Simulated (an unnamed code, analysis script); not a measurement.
# Co3Sn2S2: how near to magnetism

Aim: the energy of Co3Sn2S2 as its total moment is fixed at a series of values, and its answer to a field.

Method: PBE, PAW set soft_2, in the unnamed code.

**1. Starting point**

The structure is trigonal, space group R-3m (No. 166). Conventional cell: a = 5.357 Å, b = 5.357 Å, c = 13.127 Å, α = 90.00°, β = 90.00°, γ = 120.00°. Nearest to Co lie 2 S at 2.17 Å. Nearest to Sn lie 6 Co at 2.68 Å and 2 S at 2.85 Å. Nearest to Sn lie 6 Co at 2.68 Å and 6 S at 3.16 Å. Nearest to S lie 3 Co at 2.17 Å and 4 Sn at 2.85 to 3.16 Å. Farther neighbours and most contacts between anions are not listed.

The cell of this run holds 7 atoms, 3 of them with a starting moment; values «a cell» refer to the cell of the run in question.

**2. Starting state**

A collinear run comes first: it shows whether moments survive, and how large they are.

The input, input.yaml:

```yaml
crystal:
  lattice:
    - [2.678695, 1.5465452793, 4.3758]
    - [-2.678695, 1.5465452793, 4.3758]
    - [0.0, -3.0930905587, 4.3758]
  atoms:
    - { symbol: Co, position: [0.0, 0.0, 0.5], spin: 2.0 }
    - { symbol: Co, position: [0.5, 0.0, 0.0], spin: 2.0 }
    - { symbol: Co, position: [0.0, 0.5, 0.0], spin: 2.0 }
    - { symbol: Sn, position: [0.5, 0.5, 0.5] }
    - { symbol: Sn, position: [0.0, 0.0, 0.0] }
    - { symbol: S, position: [0.283, 0.283, 0.283] }
    - { symbol: S, position: [0.717, 0.717, 0.717] }
magnetization:
  spin_polarized: true
kpoints:
  mp_grid: { grid: [8, 8, 8] }
hamiltonian:
  xc: pbe
scf:
  occupations: { method: fermi_dirac, width: 0.05 }
  max_iter: 120
  convergence: { dr2_threshold: 1.0e-08 }
output:
  write_density: true
  write_potential: true
  elf: true
  volumetric_format: npy
```

The run is started by

```console
$ dft run input.yaml --threads 1 --pin off --max-ram 2560MiB --backend cpu --events-out ev --progress --plain --runs-dir out
```

Numbers of over 12 decimals in the logs are rounded to 6 here.

The log of the run:

```text
Engine: dft, aarch64-unknown-linux-gnu
Pseudopotentials: kind: paw
Pseudopotential: Co, paw, valence charge 17, recommended cutoff 420 eV (normal), Co.paw
Pseudopotential: Sn, paw, valence charge 14, recommended cutoff 420 eV (normal), Sn.paw
Pseudopotential: S, paw, valence charge 6, recommended cutoff 420 eV (normal), S.paw
Functional definition: PBE
  parameter kappa = 0.804
  parameter beta = 0.066725
  exchange = pbe_x(kappa = kappa, mu = beta*pi^2/3)
  correlation = pbe_c(beta = beta)
Crystal: 7 atoms, lattice volume = 108.766 Å³
Basis set: ecut = 420 eV, 2109 PW (Γ)
Bands: 59, of which v1, the nominal top of the filled ones, is band 46 counted from 1 (45 counted from 0)
Symmetry: 12 space group operations
Space group: R-3m (ITA 166), of the structure as read, at distance tolerance 4.8e-5 Å
Magnetic group: BNS 166.97 (UNI 1327), of the structure as read, at distance tolerance 4.8e-5 Å
k-points: 65 of 512
Non-local potential: Co, projectors of the file, l = 0: 3, l = 1: 2, l = 2: 3, l = 3: 1
Non-local potential: Sn, projectors of the file, l = 0: 2, l = 1: 2, l = 2: 2, l = 3: 2
Non-local potential: S, projectors of the file, l = 0: 2, l = 1: 2, l = 2: 2
PAW form: soft (Blöchl's): semilocal exchange-correlation on the pseudo side does not see the compensation charge
PAW one-centre angular grid: Co, 590 points (default); XC on 64 Gauss nodes
PAW one-centre angular grid: Sn, 590 points (default); XC on 64 Gauss nodes
PAW one-centre angular grid: S, 110 points (default); XC on 64 Gauss nodes
Initial density: superposition of atomic densities (chi_scale 0.1, normalization cell, long waves kept (reshape's long-wave potential 0.01 eV rms))
Starting moments: Σ|m| = 6 μB on 3 of 7 sites
Initial wavefunctions: pseudopotential atomic-orbital guess
Functional: x = pbe(κ = 0.804, μ = 0.219515), c = pbe(β = 0.066725)
SCF iter   1: F=—  HF=-29227.810789 eV  |F-HF|=—  |Δ(HF+E_count)|=         —  Δρ=1.47e-1 (↑8.47e-2 ↓1.47e-1)  dr2=1.10e1  dr2_m=1.26e1  M=1.025 μB ∫|m|=1.659 μB  β_m=0.30  ethr=3.10e-3  ⟨swp⟩=6.7  Hψ=29967  notcnv=0  defer=65
Mixer restart at iter 1: flushing history
preconditioner: auto → Kerker (q_TF=auto, 2.648 Å⁻¹)  [metal: Δε(μ)=0.012 eV  Ē_g=13.360 eV  σ=0.050 eV  W_gap=0.06  n_scr=26 (ndim 8)  ℏωp=29.1 eV  f_vac=0.000  D(μ)=2.08/eV (n_scr^D=14)]
spin=Collinear: Kerker preconditioning applied to the charge; magnetization (m = ρ↑ − ρ↓) channel mixes plain (no charge-response kernel on spin).
SCF iter   2: F=—  HF=-29231.405495 eV  |F-HF|=—  |Δ(HF+E_count)|=    3.59e0  Δρ=9.90e-2 (↑6.96e-2 ↓9.90e-2)  dr2=6.54e0  dr2_m=6.61e0  M=1.002 μB ∫|m|=1.539 μB  β_m=0.65  ethr=3.10e-3  ⟨swp⟩=2.2  Hψ=11783  notcnv=0  defer=618
SCF iter   3: F=—  HF=-29234.114966 eV  |F-HF|=—  |Δ(HF+E_count)|=    2.71e0  Δρ=3.57e-2 (↑2.63e-2 ↓3.57e-2)  dr2=4.94e0  dr2_m=2.35e-2  M=0.945 μB ∫|m|=1.231 μB  β_m=0.55  ethr=3.10e-3  ⟨swp⟩=3.0  Hψ=12522  notcnv=0  defer=625
SCF iter   4: F=—  HF=-29233.421452 eV  |F-HF|=—  |Δ(HF+E_count)|=   6.94e-1  Δρ=1.11e-2 (↑9.30e-3 ↓1.11e-2)  dr2=6.22e-1  dr2_m=8.09e-3  M=0.940 μB ∫|m|=1.202 μB  β_m=0.77  ethr=3.10e-3  ⟨swp⟩=2.1  Hψ=11637  notcnv=0  defer=639
SCF iter   5: F=—  HF=-29233.358835 eV  |F-HF|=—  |Δ(HF+E_count)|=   6.26e-2  Δρ=1.12e-2 (↑9.64e-3 ↓1.12e-2)  dr2=2.85e-1  dr2_m=9.64e-4  M=0.955 μB ∫|m|=1.208 μB  β_m=0.89  ethr=6.84e-4  ⟨swp⟩=2.5  Hψ=11917  notcnv=0  defer=645
SCF iter   6: F=—  HF=-29233.395055 eV  |F-HF|=—  |Δ(HF+E_count)|=   3.62e-2  Δρ=2.76e-3 (↑2.45e-3 ↓2.76e-3)  dr2=2.37e-2  dr2_m=6.03e-5  M=0.965 μB ∫|m|=1.235 μB  β_m=0.91  ethr=3.13e-4  ⟨swp⟩=2.0  Hψ=10376  notcnv=0  defer=645
SCF iter   7: F=—  HF=-29233.392751 eV  |F-HF|=—  |Δ(HF+E_count)|=   2.30e-3  Δρ=1.86e-3 (↑1.86e-3 ↓1.57e-3)  dr2=9.15e-3  dr2_m=2.44e-5  M=0.967 μB ∫|m|=1.242 μB  β_m=0.95  ethr=2.61e-5  ⟨swp⟩=2.1  Hψ=15634  notcnv=0  defer=629
SCF iter   8: F=—  HF=-29233.392249 eV  |F-HF|=—  |Δ(HF+E_count)|=   5.01e-4  Δρ=1.81e-4 (↑1.78e-4 ↓1.81e-4)  dr2=1.71e-4  dr2_m=8.49e-6  M=0.967 μB ∫|m|=1.245 μB  β_m=0.93  ethr=1.01e-5  ⟨swp⟩=2.0  Hψ=9053  notcnv=0  defer=629
SCF iter   9: F=—  HF=-29233.392245 eV  |F-HF|=—  |Δ(HF+E_count)|=   4.28e-6  Δρ=5.50e-5 (↑5.50e-5 ↓5.04e-5)  dr2=2.36e-5  dr2_m=2.54e-7  M=0.967 μB ∫|m|=1.246 μB  β_m=0.96  ethr=1.88e-7  ⟨swp⟩=2.0  Hψ=10503  notcnv=0  defer=629
SCF iter  10: F=—  HF=-29233.392243 eV  |F-HF|=—  |Δ(HF+E_count)|=   1.69e-6  Δρ=5.47e-5 (↑4.42e-5 ↓5.47e-5)  dr2=8.68e-6  dr2_m=3.54e-8  M=0.967 μB ∫|m|=1.246 μB  β_m=0.90  ethr=2.59e-8  ⟨swp⟩=2.0  Hψ=12032  notcnv=0  defer=629
SCF iter  11: F=—  HF=-29233.392242 eV  |F-HF|=—  |Δ(HF+E_count)|=   9.34e-7  Δρ=1.45e-5 (↑1.45e-5 ↓1.17e-5)  dr2=7.10e-7  dr2_m=3.26e-9  M=0.967 μB ∫|m|=1.246 μB  β_m=0.95  ethr=9.54e-9  ⟨swp⟩=2.8  Hψ=13018  notcnv=0  defer=629
SCF iter  12: F=—  HF=-29233.392242 eV  |F-HF|=—  |Δ(HF+E_count)|=   5.26e-8  Δρ=1.05e-5 (↑1.05e-5 ↓9.73e-6)  dr2=3.64e-7  dr2_m=2.17e-10  M=0.967 μB ∫|m|=1.246 μB  β_m=0.98  ethr=7.80e-10  ⟨swp⟩=1.0  Hψ=7672  notcnv=0  defer=629
SCF iter  13: F=—  HF=-29233.392242 eV  |F-HF|=—  |Δ(HF+E_count)|=   2.74e-8  Δρ=8.47e-7 (↑7.08e-7 ↓8.47e-7)  dr2=1.32e-9  dr2_m=8.12e-12  M=0.967 μB ∫|m|=1.246 μB  β_m=0.85  ethr=4.00e-10  ⟨swp⟩=2.0  Hψ=8744  notcnv=0  defer=629
SCF iter  14: F=-29233.392242 eV  HF=-29233.392242 eV  |F-HF|=1.94e-9  |Δ(HF+E_count)|=  9.46e-11  Δρ=7.54e-7 (↑7.54e-7 ↓7.37e-7)  dr2=2.21e-9  dr2_m=4.19e-12  M=0.967 μB ∫|m|=1.246 μB  ethr=1.45e-12  ⟨swp⟩=8.8  Hψ=32716  notcnv=0
SCF 1 converged in 14 iterations: F = -29233.392242 eV  dr2 = 2.21e-9
  greatest PAW one-centre occupation: 1.001 electrons in one spin orbital (limit 2), on the Co atom at site 1 (counted from 0), in its partial waves of l = 1
SCF converged after 14 iterations
Magnetization: 0.9675 μB (45.9837 up, 45.0163 down)
Absolute magnetization: 1.2434 μB (∫|ρ↑−ρ↓|, with the PAW one-centre terms)
Spin contamination: 0.0284 ħ² per cell (⟨S²⟩ above its minimum at these occupations)
Per-site moments (μB) at R_I (Å): [(0.343805, 0.896559), (0.343805, 0.896559), (0.343805, 0.896559), (-0.00450574, 1.104962), (-0.010466, 1.105216), (0.00699654, 0.896559), (0.00699654, 0.896559)]
Free energy (F): -29233.392242 eV
Harris-Foulkes:  -29233.392242 eV  (|F-HF|=1.94e-9)
Internal energy: -29233.368821 eV  (E = F + TS)
E sigma→0 (E₀):  -29233.380532 eV
Entropy (-TS):   -0.023422 eV (-3.346 meV/atom)
Fermi energy:    14.106622 eV
--- Per-component energies (eV) ---
  E_band       = -962.913362
  E_kinetic    = 1959.060377
  E_local      = -13397.089025  (includes V_loc(G=0)·N_el)
  E_nonlocal   = 1367.927678
  E_hartree    = 6149.762737
  E_xc         = -1437.956959
  E_vxc        = -985.479786  (∫ρ·V_xc dr)
  E_paw        = -14030.827220  (= ΣΔE_a)
  E_vpaw       = -2206.852195  (= ΣTr[D̂ρ^β])
  E_aug_tail   = 0.000308  (compensation charges beyond the density's cutoff)
  E_ewald      = -9844.246716
  E_smearing   = -0.023422  (= −TS)
  E_closure    = -0.000000  (closes the sum)
  Σ components = -29233.392242   (vs F -29233.392242, Δ=0.00e0)
--- Band table (eV; the first three rows and the last of 130) ---
  k-point 0 ↑: bands = [... 42 lower, 13.0986, 13.1901, 13.1901, 13.7677, 14.0850, 14.0850, 14.2417, 14.7631, ... 9 higher]
  k-point 1 ↑: bands = [... 42 lower, 13.0941, 13.2208, 13.2321, 13.8217, 14.1013, 14.1480, 14.5841, 14.8702, ... 9 higher]
  k-point 2 ↑: bands = [... 42 lower, 13.0672, 13.2106, 13.3190, 14.0203, 14.0425, 14.3791, 14.9887, 15.6047, ... 9 higher]
  k-point 64 ↓: bands = [... 42 lower, 13.3805, 13.7043, 13.7043, 14.4190, 14.7695, 14.7695, 15.7342, 16.7072, ... 9 higher]
```

Run time: 2.4 min. Hardware: 1 thread of Arm Neoverse N1, shared host; peak memory 0.79 GiB.

Reading the cycles: dr2 is the Hartree energy of the density residual (eV), the measure of convergence; HF is the Harris–Foulkes estimate of the energy, which meets the free energy F at convergence.

Spin moment in the atom's sphere by atom:

| atom | spin moment in the atom's sphere (μB) |
| --- | --- |
| Co1 | 0.344 |
| Co2 | 0.344 |
| Co3 | 0.344 |
| Sn4 | -0.005 |
| Sn5 | -0.010 |
| S6 | 0.007 |
| S7 | 0.007 |

Tables count atoms from 1; parts of the log count from 0.

The run ends ferromagnetic, with a net moment of 0.967 μB a cell. Only this order was typed. The moments fell far under the 2 μB typed, which may or may not be the compound's spin state.

Spin density in the ac plane of the conventional cell at fractional y = 0.000, with atoms of Co and Sn and S within 0.2 Å of it.

Values in units of 1e-1 e/Å³, 24 rows by 15 columns, each cell a mean:
```
 0.0  0.0  0.0  0.0  0.0  0.0  0.0  0.0  0.0  0.0  0.0  0.0  0.0  0.0  0.0
 0.0  0.0  0.0  0.0  0.0  0.0  0.0  0.0  0.0  0.0  0.0  0.0  0.0  0.0  0.0
 0.0  0.0  0.0  0.0  0.0  0.0  0.0  0.0  0.0  0.0  0.0  0.0  0.0  0.0  0.0
 0.0  0.0  0.1  0.5  0.3  0.0  0.0  0.0  0.0  0.0  0.1  0.5  0.3  0.0  0.0
 0.0  0.0  0.1  0.2  0.1  0.0  0.0 -0.1  0.0  0.0  0.0  0.2  0.2  0.0  0.0
 0.0  0.0  0.0  0.0  0.0  0.0  0.0  0.0  0.0  0.0  0.0  0.0  0.0  0.0  0.0
 0.0  0.0  0.0  0.0  0.0  0.0  0.0  0.0  0.0  0.0  0.0  0.0  0.0  0.0  0.0
-0.1  0.0  0.1  0.0  0.0  0.0  0.0  0.0  0.0  0.0  0.0  0.0  0.0  0.1  0.0
 0.0  0.0  0.0  0.0  0.0  0.0  0.0  0.0  0.0  0.0  0.0  0.0  0.0  0.0  0.0
 0.0  0.0  0.0  0.0  0.0  0.0  0.0  0.0  0.0  0.0  0.0  0.0  0.0  0.0  0.0
 0.0  0.0  0.0  0.0  0.0  0.0  0.1  0.7  0.3  0.0  0.0  0.0  0.0  0.0  0.0
-0.1  0.0  0.0  0.0  0.0  0.1  1.4  8.0  4.3  0.3  0.0  0.0  0.0  0.0 -0.1
-0.1  0.0  0.0  0.0  0.0  0.0  0.7  4.5  2.3  0.1  0.0  0.0  0.0  0.0  0.0
 0.0  0.0  0.0  0.0  0.0  0.0  0.0  0.3  0.1  0.0  0.0  0.0  0.0  0.0  0.0
 0.0  0.0  0.0  0.0  0.0  0.0  0.0  0.0  0.0  0.0  0.0  0.0  0.0  0.0  0.0
-0.1  0.0  0.0  0.0  0.0  0.0  0.0  0.0  0.0  0.0  0.0  0.0  0.0  0.0  0.0
 0.0  0.1  0.1  0.0  0.0  0.0  0.0  0.0  0.0  0.0  0.0  0.0  0.0  0.1  0.0
 0.0  0.0  0.0  0.0  0.0  0.0  0.0  0.0  0.0  0.0  0.0  0.0  0.0  0.0  0.0
 0.0  0.0  0.0  0.0  0.0  0.0  0.0  0.0  0.0  0.0  0.0  0.0  0.0  0.0  0.0
 0.0  0.0  0.1  0.4  0.2  0.0  0.0 -0.1  0.0  0.0  0.1  0.4  0.3  0.0  0.0
 0.0  0.0  0.1  0.3  0.2  0.0  0.0  0.0  0.0  0.0  0.1  0.3  0.2  0.0  0.0
 0.0  0.0  0.0  0.0  0.0  0.0  0.0  0.0  0.0  0.0  0.0  0.0  0.0  0.0  0.0
 0.0  0.0  0.0  0.0  0.0  0.0  0.0  0.0  0.0  0.0  0.0  0.0  0.0  0.0  0.0
-0.1  0.0  0.0  0.0  0.0  0.0  0.0  0.0  0.0  0.0  0.0  0.0  0.0  0.0  0.0
```
Columns run along a (5.4 Å), rows up along c (13.1 Å), edges of the conventional cell, whose origin can differ from the input's. Atoms in or near the plane, at fractional coordinates: Co at (0.50, 0.50), Sn at (0.00, 0.50), Sn at (0.00, 0.00), S at (0.00, 0.28), S at (0.00, 0.72).

Valence density in the ac plane of the conventional cell at fractional y = 0.000, with atoms of Co and Sn and S within 0.2 Å of it. It is the smooth field of the valence electrons, not physical close to the nuclei.

Ten steps, logarithmic in the rise over the least value, from '_' (0 e/Å³) to '@' (32 e/Å³), each cell a mean:
```
##++::__________________..==**
::::..__________________....::
__........__________........__
__....::::....____..::::::..__
......::::..______..::::::....
::::::..______________....::::
..::::..________________..::::
::::::__________________..::--
::..______________________....
..____________..______________
==--..____..--====::____..::--
##**--....--##@@%%++....::==##
##++::....::**%%##==......==**
::::________..::::..______..::
..____________________________
::::..____________________..::
::::::..________________..::::
::::::..________________..::::
::::......__________......::::
......::::....____..::::::....
____..::::..______..::::....__
........________________......
==--..__________________..::--
##**--..________________..==##
```
Columns run along a (5.4 Å), rows up along c (13.1 Å), edges of the conventional cell, whose origin can differ from the input's. Atoms in or near the plane, at fractional coordinates: Co at (0.50, 0.50), Sn at (0.00, 0.50), Sn at (0.00, 0.00), S at (0.00, 0.28), S at (0.00, 0.72).

ELF in the ac plane of the conventional cell at fractional y = 0.000, with atoms of Co and Sn and S within 0.2 Å of it. It is the smooth field of the valence electrons, not physical close to the nuclei.

Values, 24 rows by 15 columns, each cell a mean:
```
0.05 0.15 0.28 0.26 0.18 0.10 0.08 0.08 0.08 0.09 0.13 0.23 0.29 0.23 0.08
0.29 0.32 0.34 0.32 0.23 0.17 0.15 0.15 0.15 0.16 0.20 0.28 0.34 0.34 0.30
0.34 0.32 0.26 0.21 0.20 0.20 0.22 0.23 0.23 0.21 0.20 0.20 0.23 0.29 0.34
0.24 0.20 0.16 0.17 0.19 0.19 0.26 0.35 0.31 0.21 0.19 0.18 0.16 0.17 0.23
0.46 0.38 0.22 0.18 0.20 0.19 0.28 0.39 0.35 0.22 0.19 0.19 0.19 0.30 0.44
0.58 0.71 0.61 0.35 0.21 0.21 0.26 0.30 0.29 0.23 0.20 0.26 0.49 0.70 0.64
0.12 0.57 0.80 0.58 0.26 0.16 0.16 0.17 0.16 0.15 0.19 0.41 0.74 0.75 0.29
0.64 0.79 0.78 0.47 0.15 0.10 0.13 0.15 0.14 0.11 0.11 0.29 0.67 0.82 0.70
0.80 0.71 0.47 0.17 0.08 0.13 0.22 0.27 0.25 0.17 0.09 0.10 0.31 0.62 0.77
0.30 0.26 0.19 0.13 0.14 0.20 0.25 0.27 0.27 0.23 0.16 0.13 0.16 0.23 0.29
0.21 0.25 0.27 0.29 0.25 0.21 0.25 0.31 0.28 0.22 0.22 0.28 0.28 0.26 0.22
0.02 0.10 0.28 0.35 0.27 0.23 0.59 0.87 0.77 0.35 0.21 0.35 0.32 0.19 0.04
0.06 0.15 0.29 0.35 0.27 0.22 0.49 0.73 0.64 0.31 0.22 0.34 0.32 0.22 0.08
0.24 0.25 0.24 0.25 0.22 0.20 0.22 0.22 0.22 0.21 0.21 0.24 0.24 0.24 0.24
0.44 0.36 0.22 0.11 0.11 0.18 0.26 0.30 0.29 0.23 0.14 0.10 0.15 0.30 0.41
0.87 0.81 0.60 0.25 0.09 0.11 0.18 0.22 0.21 0.14 0.08 0.14 0.44 0.74 0.86
0.39 0.69 0.79 0.54 0.20 0.11 0.12 0.14 0.13 0.11 0.13 0.35 0.71 0.79 0.51
0.21 0.61 0.78 0.54 0.26 0.18 0.19 0.20 0.20 0.18 0.20 0.39 0.70 0.76 0.37
0.64 0.65 0.48 0.26 0.20 0.21 0.28 0.34 0.32 0.24 0.20 0.21 0.36 0.60 0.66
0.35 0.27 0.18 0.18 0.20 0.19 0.28 0.39 0.34 0.21 0.19 0.20 0.17 0.22 0.33
0.25 0.22 0.17 0.17 0.19 0.19 0.25 0.31 0.29 0.21 0.19 0.18 0.16 0.19 0.25
0.36 0.35 0.31 0.25 0.21 0.20 0.20 0.20 0.20 0.20 0.21 0.23 0.28 0.34 0.35
0.21 0.28 0.32 0.31 0.22 0.15 0.13 0.12 0.13 0.14 0.18 0.27 0.33 0.31 0.24
0.02 0.10 0.27 0.25 0.16 0.08 0.07 0.07 0.06 0.07 0.12 0.22 0.28 0.19 0.04
```
Columns run along a (5.4 Å), rows up along c (13.1 Å), edges of the conventional cell, whose origin can differ from the input's. Atoms in or near the plane, at fractional coordinates: Co at (0.50, 0.50), Sn at (0.00, 0.50), Sn at (0.00, 0.00), S at (0.00, 0.28), S at (0.00, 0.72).

**3. Mesh refined**

Levels at the Fermi energy are partly filled, so moments and energy differences can hang on the k-mesh, and the state is solved again on a denser one.

The input, input.yaml:

```yaml
crystal:
  lattice:
    - [2.678695, 1.5465452793, 4.3758]
    - [-2.678695, 1.5465452793, 4.3758]
    - [0.0, -3.0930905587, 4.3758]
  atoms:
    - { symbol: Co, position: [0.0, 0.0, 0.5], spin: 0.34 }
    - { symbol: Co, position: [0.5, 0.0, 0.0], spin: 0.34 }
    - { symbol: Co, position: [0.0, 0.5, 0.0], spin: 0.34 }
    - { symbol: Sn, position: [0.5, 0.5, 0.5] }
    - { symbol: Sn, position: [0.0, 0.0, 0.0] }
    - { symbol: S, position: [0.283, 0.283, 0.283] }
    - { symbol: S, position: [0.717, 0.717, 0.717] }
magnetization:
  spin_polarized: true
kpoints:
  mp_grid: { grid: [9, 9, 9] }
hamiltonian:
  xc: pbe
scf:
  occupations: { method: fermi_dirac, width: 0.05 }
  max_iter: 120
  convergence: { dr2_threshold: 1.0e-08 }
basis:
  ecutwfc: 420.0
checkpoint:
  read: start
  write: ck
  compress: false
  write_wavefunctions: false
  write_every: 100000
```

The run is started by

```console
$ dft run input.yaml --threads 2 --pin off --max-ram 5120MiB --backend cpu --events-out ev --progress --plain --runs-dir out
```

The log of the run:

```text
[...]
Per-site moments (μB) at R_I (Å): [(0.344034, 0.896559), (0.344034, 0.896559), (0.344034, 0.896559), (-0.00465957, 1.104962), (-0.010235, 1.105216), (0.00705556, 0.896559), (0.00705556, 0.896559)]
Free energy (F): -29233.392424 eV
[...]
Internal energy: -29233.369225 eV  (E = F + TS)
E sigma→0 (E₀):  -29233.380824 eV
Entropy (-TS):   -0.023199 eV (-3.314 meV/atom)
Fermi energy:    14.105332 eV
[...]
[key lines of the parts left out:]
SCF converged after 5 iterations
Magnetization: 0.9685 μB (45.9842 up, 45.0158 down)
```

The job ended after 39 s (2 threads; peak memory 0.88 GiB; 78 s of CPU time).

Spin moment in the atom's sphere by atom:

| atom | spin moment in the atom's sphere (μB) |
| --- | --- |
| Co1 | 0.344 |
| Co2 | 0.344 |
| Co3 | 0.344 |
| Sn4 | -0.005 |
| Sn5 | -0.010 |
| S6 | 0.007 |
| S7 | 0.007 |

The run ends ferromagnetic, with a net moment of 0.968 μB a cell, against 0.967 μB on the first mesh.

**4. The non-magnetic reference**

The state without spin is the zero of E(M).

input.yaml, the sections that differ from step 3:

```yaml
crystal:
  lattice:
    - [2.678695, 1.5465452793, 4.3758]
    - [-2.678695, 1.5465452793, 4.3758]
    - [0.0, -3.0930905587, 4.3758]
  atoms:
    - { symbol: Co, position: [0.0, 0.0, 0.5] }
    - { symbol: Co, position: [0.5, 0.0, 0.0] }
    - { symbol: Co, position: [0.0, 0.5, 0.0] }
    - { symbol: Sn, position: [0.5, 0.5, 0.5] }
    - { symbol: Sn, position: [0.0, 0.0, 0.0] }
    - { symbol: S, position: [0.283, 0.283, 0.283] }
    - { symbol: S, position: [0.717, 0.717, 0.717] }
# kpoints, hamiltonian, scf, basis: as in step 3
# magnetization: removed
# checkpoint: removed
```

The run is started by

```console
$ dft run input.yaml --threads 1 --pin off --max-ram 2560MiB --backend cpu --events-out ev --progress --plain --runs-dir out
```

The log of the run:

```text
[...]
Crystal: 7 atoms, lattice volume = 108.766 Å³
Basis set: ecut = 420 eV, 2109 PW (Γ)
Bands: 53, of which v1, the nominal top of the filled ones, is band 46 counted from 1 (45 counted from 0)
Symmetry: 12 space group operations
[...]
k-points: 85 of 729
[...]
SCF iter   1: F=—  HF=-29233.365212 eV  |F-HF|=—  |Δ(HF+E_count)|=         —  Δρ=3.51e-3  dr2=6.23e-3  ethr=1.77e-3  ⟨swp⟩=7.1  Hψ=17215  notcnv=0  defer=1
[...]
SCF iter   9: F=-29233.363170 eV  HF=-29233.363170 eV  |F-HF|=1.21e-9  |Δ(HF+E_count)|=   3.50e-9  Δρ=1.90e-6  dr2=3.67e-9  ethr=1.10e-11  ⟨swp⟩=2.6  Hψ=8933  notcnv=0
SCF 1 converged in 9 iterations: F = -29233.363170 eV  dr2 = 3.67e-9
[...]
SCF converged after 9 iterations
Free energy (F): -29233.363170 eV
[...]
Internal energy: -29233.310642 eV  (E = F + TS)
E sigma→0 (E₀):  -29233.336906 eV
Entropy (-TS):   -0.052527 eV (-7.504 meV/atom)
Fermi energy:    14.142390 eV
[...]
```

It took 45 s on 1 thread; peak memory 0.58 GiB.

The free collinear run lies 29.2 meV below it.

(Part 1 of 2 ends here.)

[Logs and program files are shortened in this print: banners, set-up blocks, solver, clock and traceback lines can be left out without a mark of their own.]

[Logs are printed without paths, hosts, clocks, repeated set-up lines and the standing remarks that a program may print on its own settings, such as how far it seeks lower states.]

[Hosts, paths, dates, database ids (printed as entryN), source tags and the programs' standing remarks are cut or masked in the printed files.]
